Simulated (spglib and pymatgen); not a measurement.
# Ce6Mg23Sb in Fm-3m

```cif
data_Ce24Mg92Sb4
_chemical_formula_sum 'Ce24 Mg92 Sb4'
_space_group_name_H-M_alt 'Fm-3m'
_space_group_IT_number 225
_space_group_name_Hall '-F 4 2 3'
_cell_length_a 14.54534
_cell_length_b 14.54534
_cell_length_c 14.54534
_cell_angle_alpha 90.000
_cell_angle_beta 90.000
_cell_angle_gamma 90.000
loop_
_atom_site_label
_atom_site_type_symbol
_atom_site_symmetry_multiplicity
_atom_site_Wyckoff_symbol
_atom_site_fract_x
_atom_site_fract_y
_atom_site_fract_z
_atom_site_occupancy
Ce1 Ce 24 e 0.00000 0.00000 0.21647 1
Mg1 Mg 32 f 0.17128 0.17128 0.17128 1
Mg2 Mg 32 f 0.37850 0.37850 0.37850 1
Mg3 Mg 24 d 0.00000 0.25000 0.25000 1
Mg4 Mg 4 b 0.50000 0.50000 0.50000 1
Sb1 Sb 4 a 0.00000 0.00000 0.00000 1
```

Task: How many optical modes are there at Γ, of which symmetry, and which show in IR and Raman spectra?

Result: Point group m-3m, 30 atoms in the primitive cell, 90 modes. Γ = 3A1g + 3Eg + 3T1g + 5T2g + 3A2u + 3Eu + 11T1u + 5T2u. Acoustic: T1u. IR active: 10T1u. Raman active: 3A1g + 3Eg + 5T2g. Silent: 3T1g + 3A2u + 3Eu + 5T2u. (Labels as in phonopy's character tables, standard setting.)

Structure: Materials Project mp-1192592, relaxed with DFT. By spglib and pymatgen, symprec 0.01 Å.
